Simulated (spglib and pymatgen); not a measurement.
Film: TaPRh, Pnma (No. 62), a = 6.3115 Å, b = 3.7819 Å, c = 7.2128 Å, α = β = γ = 90.00°.

Substrate: InP, F-43m (No. 216), a = b = c = 5.9039 Å, α = β = γ = 90.00°; face (001).

Problem. How well do low-index faces of TaPRh match InP (001)? Give a small common cell within about 3 % in length and 1 % in angle.

Solution. This is not unique; one that fits is lattice matching after Zur and McGill, cells up to 250 Å², about 3 % in length and 1 % in angle, strain as put on the film; geometry alone, chemistry at the interface ignored.

```tsv
film face	film meshes	substrate meshes	area (Å²)	side 1 (Å)	side 2 (Å)	angle (°)	strain 1 (%)	strain 2 (%)
(100)	none	–	–	–	–	–	–	–
(010)	5	13	226.6	9.33	24.34	85.6	-2.6	+2.3
(001)	none	–	–	–	–	–	–	–
(110)	none	–	–	–	–	–	–	–
```

InP: The structure is the DFT-relaxed one (GGA, GGA+U or r2SCAN) of Materials Project entry mp-20351.

Coordinates from mp-1095548 of the Materials Project (computed, not measured). Analysis: spglib and pymatgen, 0.01 Å.
